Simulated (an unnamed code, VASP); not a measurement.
## TiAlGe (TiAlGe in the AlB2 type) in two plane-wave programs

Wanted: the spread between two codes on one cell, functional and k mesh. The cell is generated by rule, not measured, and may not be a known phase. The cell is taken from a series of runs on this material, whose earlier steps may have relaxed, scaled, displaced or heated it; both programs get it as it stands.

Program: the unnamed code. Level of theory: plane waves, with VASP 6.6.1 beside it; PBEsol. Results are calculated unless marked as measured.

The structure was built from a prototype and need not be the compound's stable phase.

**1. The structure**

It takes space group P-6m2 (No. 187, hexagonal). The conventional cell has a = 4.450 Å, b = 4.450 Å, c = 2.725 Å, α = 90.00°, β = 90.00°, γ = 120.00°. Nearest to Ti lie 2 Ti at 2.73 Å and 6 Al at 2.91 Å and 6 Ge at 2.91 Å. Nearest to Al lie 3 Ge at 2.57 Å and 2 Al at 2.73 Å and 6 Ti at 2.91 Å. Ge has 3 Al at 2.57 Å and 2 Ge at 2.73 Å and 6 Ti at 2.91 Å nearest. Farther neighbours are not listed.

As a file:

```cif
data_structure
_symmetry_space_group_name_H-M 'P 1'
_symmetry_Int_Tables_number 1
_cell_length_a 4.4497
_cell_length_b 4.4497
_cell_length_c 2.7252
_cell_angle_alpha 90.000
_cell_angle_beta 90.000
_cell_angle_gamma 120.000
_cell_volume 46.73
loop_
_atom_site_label
_atom_site_type_symbol
_atom_site_fract_x
_atom_site_fract_y
_atom_site_fract_z
_atom_site_occupancy
Ti1 Ti 0.00000 0.00000 0.00000 1
Al2 Al 0.33333 0.66667 0.50000 1
Ge3 Ge 0.66667 0.33333 0.50000 1
```

**2. VASP: relaxation of cell and atoms, PBEsol, pair 1**

The relaxed volume is the usual yardstick between codes: in a stiff, nearly cubic crystal its relative difference is about their pressure difference at one cell divided by the bulk modulus.

Lines of VASP's logs that name or quote its potential files are left out.

INCAR

```
SYSTEM = TiAlGe
PREC = Accurate
ENCUT = 500
EDIFF = 1E-07
NELM = 120
ISMEAR = 0
SIGMA = 0.1
LREAL = .FALSE.
ALGO = Normal
GGA = PS
NBANDS = 20
LASPH = .TRUE.
LORBIT = 11
LWAVE = .FALSE.
LCHARG = .FALSE.
ISIF = 3
IBRION = 2
NSW = 80
EDIFFG = -0.005
GGA_COMPAT = .FALSE.
NELMIN = 4
KPAR = 2
```

POSCAR

```
TiAlGe
1.0
    4.4496630000      0.0000000000      0.0000000000
   -2.2248310000      3.8535210000      0.0000000000
    0.0000000000      0.0000000000      2.7252030000
Ti Al Ge
1 1 1
Direct
    0.0000000000      0.0000000000      0.0000000000
    0.3333332584      0.6666666667      0.4999998165
    0.6666665168      0.3333333333      0.4999998165
```

KPOINTS

```
Automatic mesh
0
Gamma
9 9 10
0 0 0
```

The projector-augmented-wave data sets are Ti_sv, Al and Ge_d (PBE family, release 64).

The run is started by

```sh
$ mpirun -np 2 vasp_std
```

Numbers of over 12 decimals in the logs are rounded to 6 here.

What it wrote:

```text
[banner, memory and clock lines left out]
running    2 mpi-ranks, on    1 nodes
 distrk:  each k-point on    1 cores,    2 groups
 distr:  one band on    1 cores,    1 groups

 POSCAR found type information on POSCAR TiAlGe
 POSCAR found :  3 types and       3 ions
|                                                                             |
|               ----> ADVICE to this user running VASP <----                  |
|                                                                             |
|     You enforced a specific xc type in the INCAR file but a different       |
|     [... a line on the potential file left out ...]
|     I HOPE YOU KNOW WHAT YOU ARE DOING!                                     |
|                                                                             |

 LDA part: xc-table for (Slater+PW92), standard interpolation
 POSCAR, INCAR and KPOINTS ok, starting setup
 FFT: planning ... GRIDC
 FFT: planning ... GRID_SOFT
 FFT: planning ... GRID
 WAVECAR not read
 entering main loop
       N       E                     dE             d eps       ncg     rms          rms(c)
DAV:   1     0.233108589351E+03    0.23311E+03   -0.13962E+04  3096   0.290E+03
DAV:   2     0.864320902084E+01   -0.22447E+03   -0.21883E+03  2888   0.600E+02
DAV:   3    -0.183528410185E+02   -0.26996E+02   -0.26358E+02  3228   0.149E+02
DAV:   4    -0.199755438018E+02   -0.16227E+01   -0.16046E+01  4528   0.346E+01
DAV:   5    -0.200047116967E+02   -0.29168E-01   -0.29145E-01  3472   0.393E+00    0.106E+01
DAV:   6    -0.189699391314E+02    0.10348E+01   -0.17575E+01  3584   0.303E+01    0.647E+00
DAV:   7    -0.181470696424E+02    0.82287E+00   -0.47525E+00  3532   0.188E+01    0.291E+00
DAV:   8    -0.181085486609E+02    0.38521E-01   -0.55857E-01  3344   0.739E+00    0.130E+00
DAV:   9    -0.180844786429E+02    0.24070E-01   -0.10319E-01  3396   0.369E+00    0.322E-01
DAV:  10    -0.180850233582E+02   -0.54472E-03   -0.69004E-03  4384   0.927E-01    0.146E-01
DAV:  11    -0.180848714849E+02    0.15187E-03   -0.16531E-03  4244   0.478E-01    0.881E-02
DAV:  12    -0.180848681945E+02    0.32904E-05   -0.18699E-04  3832   0.151E-01    0.122E-02
DAV:  13    -0.180848679331E+02    0.26136E-06   -0.69306E-06  4244   0.249E-02    0.719E-03
DAV:  14    -0.180848683499E+02   -0.41677E-06   -0.96071E-07  3904   0.808E-03    0.167E-03
DAV:  15    -0.180848681774E+02    0.17257E-06   -0.67639E-08  2112   0.270E-03    0.166E-03
DAV:  16    -0.180848682301E+02   -0.52780E-07   -0.34675E-08  1792   0.195E-03
   1 F= -.18084868E+02 E0= -.18077850E+02  d E =-.180849E+02
[...]
2 F= -.18086381E+02 E0= -.18079783E+02  d E =-.151243E-02
[...]
3 F= -.18086720E+02 E0= -.18080400E+02  d E =-.185188E-02
[...]
4 F= -.18086733E+02 E0= -.18080489E+02  d E =-.129322E-04
 trial-energy change:   -0.000013  1 .order   -0.000010   -0.000118    0.000098
 step:   0.6492(harm=  0.6257)  dis= 0.00000  next Energy=   -18.086754 (dE=-0.339E-04)
 bond charge predicted
       N       E                     dE             d eps       ncg     rms          rms(c)
DAV:   1    -0.180871674553E+02   -0.43441E-03   -0.71730E-03  4332   0.130E+00    0.159E-01
DAV:   2    -0.180869143871E+02    0.25307E-03   -0.21026E-03  3596   0.509E-01    0.679E-02
DAV:   3    -0.180867808250E+02    0.13356E-03   -0.49958E-04  3548   0.214E-01    0.360E-02
DAV:   4    -0.180867549040E+02    0.25921E-04   -0.85782E-05  4400   0.952E-02    0.131E-02
DAV:   5    -0.180867545636E+02    0.34040E-06   -0.12398E-05  3840   0.329E-02    0.740E-03
DAV:   6    -0.180867543487E+02    0.21487E-06   -0.34567E-06  4204   0.142E-02    0.205E-03
DAV:   7    -0.180867541558E+02    0.19294E-06   -0.17605E-07  2900   0.501E-03    0.497E-04
DAV:   8    -0.180867541753E+02   -0.19533E-07   -0.19219E-08  1532   0.176E-03
   5 F= -.18086754E+02 E0= -.18080477E+02  d E =-.340611E-04
 curvature:  -0.33 expect dE=-0.922E-07 dE for cont linesearch -0.826E-07
 trial: gam= 0.00000 g(F)=  0.119E-40 g(S)=  0.281E-06 ort =-0.521E-05 (trialstep = 0.105E+01)
 search vector abs. value=  0.281E-06
 reached required accuracy - stopping structural energy minimisation
```

OUTCAR, selected parts (step 2):

```text
ion  position               nearest neighbor table
   1  0.000  0.000  0.000-   2 2.91   3 2.91   2 2.91   3 2.91   2 2.91   3 2.91   2 2.91   3 2.91
                             3 2.91   2 2.91   3 2.91   2 2.91
   2  0.333  0.667  0.500-   3 2.57   3 2.57   3 2.57   1 2.91   1 2.91   1 2.91   1 2.91   1 2.91
                             1 2.91
   3  0.667  0.333  0.500-   2 2.57   2 2.57   2 2.57   1 2.91   1 2.91   1 2.91   1 2.91   1 2.91
                             1 2.91

  LATTYP: Found a hexagonal cell.
 ALAT       =     4.4496630000
 C/A-ratio  =     0.6124515497

 Subroutine GETGRP returns: Found 12 space group operations
 (whereof 12 operations were pure point group operations)

The static configuration has the point symmetry D_3h.

 Found     72 irreducible k-points:

   k-points           NKPTS =     72   k-points in BZ     NKDIM =     72   number of bands    NBANDS=     20

   dimension x,y,z NGX =    32 NGY =   32 NGZ =   20
   dimension x,y,z NGXF=    64 NGYF=   64 NGZF=   40

   ENCUT  =  500.0 eV  36.75 Ry    6.06 a.u.   8.11  8.11  4.97*2*pi/ulx,y,z

   NELECT =      29.0000    total number of electrons

 k-points in reciprocal lattice and weights: Automatic mesh
   0.00000000  0.00000000  0.00000000       0.001
   0.11111111 -0.00000000  0.00000000       0.007
   0.22222222  0.00000000  0.00000000       0.007
   0.33333333  0.00000000  0.00000000       0.007
   0.44444444  0.00000000  0.00000000       0.007
   0.11111111  0.11111111  0.00000000       0.007
   0.22222222  0.11111111  0.00000000       0.015
   0.33333333  0.11111111  0.00000000       0.015
   0.44444444  0.11111111  0.00000000       0.007
[...]
0.33333333  0.22222222  0.50000000       0.015
   0.33333333  0.33333333  0.50000000       0.002

 average (electrostatic) potential at core
       1 -71.5544       2 -70.9268       3 -70.0761

 E-fermi :   8.9439

 k-point     1 :       0.0000    0.0000    0.0000
  band No.  band energies     occupation
    ...
     10      -3.3253      2.00000
     11       4.8436      2.00000
     12       4.8436      2.00000
     13       5.7506      2.00000
     14       7.6181      2.00000
     15       9.0102      0.34843
     16       9.0102      0.34838
     17      11.4024      0.00000
     18      11.4024      0.00000
     19      12.5111      0.00000
    ...

 k-point     2 :       0.1111   -0.0000    0.0000
  band No.  band energies     occupation
    ...
     12       4.8311      2.00000
     13       6.8159      2.00000
     14       7.4560      2.00000
     15       8.9041      1.42712
     16       8.9879      0.53411
     17      11.3646      0.00000
     18      11.3978      0.00000
     19      12.7227      0.00000
     20      12.7229      0.00000

 k-point     3 :       0.2222    0.0000    0.0000
  band No.  band energies     occupation
    ...
     11       2.6135      2.00000
     12       4.8001      2.00000
     13       6.7348      2.00000
     14       8.2450      2.00000
     15       8.9373      1.07440
     16       9.1145      0.01587
     17      11.2755      0.00000
     18      11.3863      0.00000
     19      13.0333      0.00000
     20      13.3300      0.00000

  Total        0.0006271      0.0006271      0.0040818      0.0000000     -0.0000000      0.0000000
  in kB        0.0214612      0.0214612      0.1396901      0.0000000     -0.0000000      0.0000000
  external PRESSURE =       0.0608708 kB  Pullay stress =       0.0000000 kB

  energy-cutoff  :      500.00
  volume of cell :       46.82
      direct lattice vectors                 reciprocal lattice vectors
     4.470860827  0.000000003 -0.000000000     0.223670572  0.129136243  0.000000000
    -2.235429909  3.871878853  0.000000000    -0.000000000  0.258272544  0.000000000
    -0.000000000 -0.000000000  2.704508322     0.000000000 -0.000000000  0.369752976

 POSITION                                       TOTAL-FORCE (eV/Angst)
 -----------------------------------------------------------------------------------
      0.00000      0.00000     -0.00000        -0.000000     -0.000000      0.000000
      0.00000      2.58125      1.35225        -0.000000      0.000000      0.000000
      2.23543      1.29063      1.35225         0.000000      0.000000      0.000000
 -----------------------------------------------------------------------------------
    total drift:                                0.000323     -0.000001      0.000209

  FREE ENERGIE OF THE ION-ELECTRON SYSTEM (eV)
  ---------------------------------------------------
  free  energy   TOTEN  =       -18.0867541753 eV

  energy  without entropy=      -18.0741999064  energy(sigma->0) =      -18.08047704

 reached required accuracy - stopping structural energy minimisation

 total charge
# of ion       s       p       d       tot
------------------------------------------
    1        2.176   6.106   2.013  10.296
    2        0.411   0.410   0.000   0.821
    3        1.121   1.246  10.060  12.427
--------------------------------------------------
tot          3.708   7.762  12.073  23.543

[... 3 further parts left out ...]
```

CONTCAR:

```
TiAlGe
   1.00000000000000
     4.4708608272631469    0.0000000027471180   -0.0000000000000000
    -2.2354299088705405    3.8718788527384453    0.0000000000000000
    -0.0000000000000000   -0.0000000000000000    2.7045083224009194
  Ti              Al              Ge
     1     1     1
Direct
     0.0000000000000000    0.0000000000000000    0.0000000000000000
     0.3333332584000033    0.6666666667000030    0.4999998165000008
     0.6666665167999994    0.3333333332999970    0.4999998165000008
```

**3. The unnamed code: relaxation of cell and atoms, PBEsol, pair 1**

The unnamed code runs on its PAW soft_1 files.

The same cell, functional, mesh and smearing now go to the unnamed code, which takes its cutoff from its data sets.

input.yaml

```yaml
crystal:
  lattice:
    - [4.4496626938, 0.0, 0.0]
    - [-2.2248313469, 3.8535209311, 0.0]
    - [0.0, 0.0, 2.7252029609]
  atoms:
    - { symbol: Ti, position: [0.0, 0.0, 0.0] }
    - { symbol: Al, position: [0.3333333333, 0.6666666667, 0.5] }
    - { symbol: Ge, position: [0.6666666667, 0.3333333333, 0.5] }
kpoints:
  mp_grid: { grid: [9, 9, 10] }
hamiltonian:
  xc: pbesol
  pseudopotentials: { kind: paw, paw: { folder: soft_1 }, xc_functional: pbe }
scf:
  occupations: { method: gaussian, width: 0.1 }
output:
  forces: true
  stress: true
  eigenvalues: true
relax:
  adjacent_minimum: "off"
  f_tol: 0.005
  max_steps: 80
  cell: { stress_tol: 0.05 }
```

The run is started by

```sh
$ dft run input.yaml --threads 4 --pin off --max-ram 12288MiB --backend cpu --events-out ev --progress --plain --runs-dir out
```

What it wrote:

```text
Engine: dft, aarch64-unknown-linux-gnu
Pseudopotentials: kind: paw
Pseudopotential: Ti, paw, valence charge 12, recommended cutoff 420 eV (normal), soft_1/Ti.paw
Pseudopotential: Al, paw, valence charge 3, recommended cutoff 420 eV (normal), soft_1/Al.paw
Pseudopotential: Ge, paw, valence charge 14, recommended cutoff 420 eV (normal), soft_1/Ge.paw
Functional definition: PBEsol
  exchange = pbesol_x
  correlation = pbesol_c
Crystal: 3 atoms, lattice volume = 46.729 Å³
Basis set: ecut = 420 eV, 939 PW (Γ), exchange–correlation on 60×60×40 points (8 copies of the dense FFT grid, shifted against one another)
Bands: 19, of which v1, the nominal top of the filled ones, is band 15 counted from 1 (14 counted from 0)
Symmetry: 12 space group operations
Space group: P-6m2 (ITA 187), of the structure as read, at distance tolerance 3.6e-5 Å
k-points: 72 of 810 (time reversal used)
Non-local potential: Ti, projectors of the file, l = 0: 3, l = 1: 2, l = 2: 3, l = 3: 1
Non-local potential: Al, projectors of the file, l = 0: 2, l = 1: 2, l = 2: 1
Non-local potential: Ge, projectors of the file, l = 0: 2, l = 1: 2, l = 2: 3, l = 3: 1
PAW form: soft (Blöchl's): semilocal exchange-correlation on the pseudo side does not see the compensation charge
PAW frozen core: Ti, regenerated for the run's functional, and the local potential with it (the file was generated under x = pbe(κ = 0.804, μ = 0.219515), c = pbe(β = 0.066725))
PAW frozen core: Al, regenerated for the run's functional, and the local potential with it (the file was generated under x = pbe(κ = 0.804, μ = 0.219515), c = pbe(β = 0.066725))
PAW frozen core: Ge, regenerated for the run's functional, and the local potential with it (the file was generated under x = pbe(κ = 0.804, μ = 0.219515), c = pbe(β = 0.066725))
PAW one-centre angular grid: Ti, 590 points (default); XC on 64 Gauss nodes
PAW one-centre angular grid: Al, 110 points (default); XC on 64 Gauss nodes
PAW one-centre angular grid: Ge, 590 points (default); XC on 64 Gauss nodes
Initial density: superposition of atomic densities (chi_scale 0.1, normalization cell, long waves kept (reshape's long-wave potential 0.00 eV rms))
Initial wavefunctions: pseudopotential atomic-orbital guess
Functional: x = pbesol(κ = 0.804, μ = 0.123457), c = pbesol(β = 0.046)
SCF iter   1: F=—  HF=-7253.627969 eV  |F-HF|=—  |Δ(HF+E_count)|=         —  Δρ=6.09e-2  dr2=4.31e0  ethr=3.10e-3  ⟨swp⟩=4.3  Hψ=5674  notcnv=0
preconditioner: auto → none  [metal: Δε(μ)=0.010 eV  Ē_g=14.075 eV  σ=0.100 eV  W_gap=0.06  n_scr=8 (ndim 8)  ℏωp=24.9 eV  f_vac=0.000  D(μ)=2.95/eV (n_scr^D=32)  sad-step TF]
SCF iter   2: F=—  HF=-7253.207599 eV  |F-HF|=—  |Δ(HF+E_count)|=   4.20e-1  Δρ=4.94e-2  dr2=2.80e0  ethr=3.10e-3  ⟨swp⟩=3.0  Hψ=2955  notcnv=0  defer=10
SCF iter   3: F=—  HF=-7252.714924 eV  |F-HF|=—  |Δ(HF+E_count)|=   4.93e-1  Δρ=1.01e-2  dr2=3.37e-2  ethr=3.10e-3  ⟨swp⟩=2.4  Hψ=2538  notcnv=0  defer=10
SCF iter   4: F=—  HF=-7252.679187 eV  |F-HF|=—  |Δ(HF+E_count)|=   3.57e-2  Δρ=2.39e-3  dr2=1.61e-3  ethr=1.16e-4  ⟨swp⟩=2.1  Hψ=2995  notcnv=0  defer=11
SCF iter   5: F=—  HF=-7252.677841 eV  |F-HF|=—  |Δ(HF+E_count)|=   1.35e-3  Δρ=6.77e-4  dr2=1.22e-4  ethr=5.55e-6  ⟨swp⟩=2.0  Hψ=2157  notcnv=0  defer=11
SCF iter   6: F=—  HF=-7252.677884 eV  |F-HF|=—  |Δ(HF+E_count)|=   4.32e-5  Δρ=1.28e-4  dr2=7.44e-6  ethr=4.22e-7  ⟨swp⟩=2.2  Hψ=1898  notcnv=0  defer=11
SCF iter   7: F=—  HF=-7252.677866 eV  |F-HF|=—  |Δ(HF+E_count)|=   1.79e-5  Δρ=2.17e-5  dr2=2.85e-7  ethr=2.56e-8  ⟨swp⟩=2.0  Hψ=2120  notcnv=0  defer=11
SCF iter   8: F=-7252.677866 eV  HF=-7252.677866 eV  |F-HF|=7.40e-9  |Δ(HF+E_count)|=   9.63e-8  Δρ=3.33e-6  dr2=9.21e-9  ethr=3.45e-10  ⟨swp⟩=5.6  Hψ=5677  notcnv=0
SCF 1 converged in 8 iterations: F = -7252.677866 eV  dr2 = 9.21e-9
  greatest PAW one-centre occupation: 0.998 electrons in one spin orbital (limit 2), on the Ti atom at site 0 (counted from 0), in its partial waves of l = 0
relax step   1: F+E_penalty+E_count = -7252.67786580 eV  Δ(F+E_penalty+E_count) = +0.000e0 eV  max|allowed force component| = 8.943e-17 eV/Å  Δτ_max = 0.0000 Å  P = +0.064 GPa  Ω = 46.729 Å³  (8 SCF iters, dr2 threshold 1.00e-7 eV, accepted)
[...]
relax step   4: F+E_penalty+E_count = -7252.67987146 eV  Δ(F+E_penalty+E_count) = -8.410e-5 eV  max|allowed force component| = 7.401e-17 eV/Å  Δτ_max = 0.0000 Å  P = +0.074 GPa  Ω = 46.763 Å³  energy of the carried Pulay correction = -9.988e-6 eV  (6 SCF iters, dr2 threshold 1.40e-7 eV, accepted)
[...]
relax step   5: F+E_penalty+E_count = -7252.67987242 eV  Δ(F+E_penalty+E_count) = -9.507e-7 eV  max|allowed force component| = 1.018e-16 eV/Å  Δτ_max = 0.0000 Å  P = +0.000 GPa  Ω = 46.792 Å³  energy of the carried Pulay correction = -1.731e-5 eV  (6 SCF iters, dr2 threshold 2.97e-8 eV, accepted)
[...]
relax step   6: F+E_penalty+E_count = -7252.67990195 eV  Δ(F+E_penalty+E_count) = -2.954e-5 eV  max|allowed force component| = 1.110e-16 eV/Å  Δτ_max = 0.0000 Å  P = -0.000 GPa  Ω = 46.792 Å³  stress off target by 3.13e-4 GPa  SCF on the basis re-selected at this cell (its energy is not comparable with the rows above)  (8 SCF iters)
basis re-selected at this cell: Δ(F+E_penalty+E_count) = -2.954e-5 eV, ΔP = -0.000 GPa vs the last step (what re-selecting the basis moved, of the pressure what is left beyond the Pulay correction that the steps carried, after the strain that the cell walked since its last selection, with what the two solves' SCF thresholds leave and, on support functions, any second-order correction that the steps lacked; it is no m [...]
SCF converged after 8 iterations
Free energy (F): -7252.679902 eV
Harris-Foulkes:  -7252.679902 eV  (|F-HF|=3.64e-12)
Internal energy: -7252.667396 eV  (E = F + TS)
E sigma→0 (E₀):  -7252.673649 eV
Entropy (-TS):   -0.012506 eV (-4.169 meV/atom)
Fermi energy:    12.462685 eV
--- Per-component energies (eV) ---
  E_band       = -241.920910
  E_kinetic    = 399.933136
  E_local      = -3119.737658  (includes V_loc(G=0)·N_el)
  E_nonlocal   = 293.165198
  E_hartree    = 1448.233105
  E_xc         = -225.546438
  E_vxc        = -241.889383  (∫ρ·V_xc dr)
  E_paw        = -3447.391973  (= ΣΔE_a)
  E_vpaw       = -469.858336  (= ΣTr[D̂ρ^β])
  E_aug_tail   = -0.000076  (compensation charges beyond the density's cutoff)
  E_ewald      = -2602.399152
  E_core_change = 1.076461  (= ΣΔE_core)
  E_smearing   = -0.012506  (= −TS)
  E_closure    = 0.000000  (closes the sum)
  Σ components = -7252.679902   (vs F -7252.679902, Δ=0.00e0)
--- Forces (eV/Å), atoms counted from 1 ---
  atom   1  Ti     0.00000000    -0.00000000    -0.00000000
  atom   2  Al    -0.00000000     0.00000000     0.00000000
  atom   3  Ge     0.00000000    -0.00000000    -0.00000000
  max |Σ_I F_I| component: 8.33e-17 eV/Å
--- Stress (GPa, compression-positive) ---
       -0.000144      -0.000000       0.000000
        0.000000      -0.000144      -0.000000
        0.000000      -0.000000      -0.000313
  P = ⅓ Tr σ = -0.0002 GPa (-0.002 kbar)
--- Band table (eV; the first three rows and the last of 72) ---
  k-point 0: bands = [... 11 lower, 8.3613, 9.2658, 11.1326, 12.5240, 12.5240, 14.9313, 14.9313, 16.0393]
  k-point 1: bands = [... 11 lower, 8.5454, 9.4602, 11.3437, 12.3134, 12.3134, 15.1591, 15.1591, 16.0226]
  k-point 2: bands = [... 11 lower, 9.0864, 10.0129, 11.5359, 11.8508, 11.8508, 14.9519, 15.4883, 15.4883]
  k-point 71: bands = [... 11 lower, 7.9920, 9.7614, 10.1083, 12.5587, 12.9869, 14.0488, 14.2121, 14.6667]
--- Relaxed structure (5 steps of the walk, 5 accepted, 1 SCFs on fresh bases) ---
  F+E_penalty+E_count = -7252.67990195 eV   max|allowed force component| = 1.110e-16 eV/Å   (the final SCF, on the basis selected at the relaxed cell)
  cell:  # Å, volume = 46.7920 Å³
    - [4.470674, 0, 0]
    - [-2.235337, 3.871717, -2.3629782313057695e-19]
    - [0, -1.6710938872871972e-19, 2.703304]
  atoms:
    - { symbol: Ti, position: [0, 0, 0] }
    - { symbol: Al, position: [0.333333, 0.666667, 0.5] }
    - { symbol: Ge, position: [0.666667, 0.333333, 0.5] }
```

The job ended after 13 s (4 threads of Arm Neoverse V1, shared host; peak memory 0.43 GiB).

**4. Differences**

Known differences besides the potentials themselves: the cutoff is 420 eV in the unnamed code and 500 eV in VASP; the unnamed code makes its cores anew for this functional, VASP keeps those of its PBE data sets; the unnamed code adds a Pulay correction to the stress that steers its cell, VASP none. Total energies have different zeros and are not compared.

Compared:

| quantity | unnamed code | VASP | difference |
| --- | --- | --- | --- |
| volume (Å³) | 46.79 | 46.82 | -0.05 % |
| edge a after relaxation, in the typed setting (Å) | 4.471 | 4.471 | +0.00 % |
| edge c after relaxation, in the typed setting (Å) | 2.703 | 2.704 | -0.04 % |

(Part 1 of 2 ends here.)

[Lines on the potential files, build, host, timing and source positions are cut from VASP's logs without a mark.]

[Logs are printed without paths, hosts, clocks, repeated set-up lines and the standing remarks that a program may print on its own settings, such as how far it seeks lower states.]

[Hosts, paths, dates, database ids (printed as entryN), source tags and the programs' standing remarks are cut or masked in the printed files.]

[VASP runs that did not converge can be left out without a line of their own.]
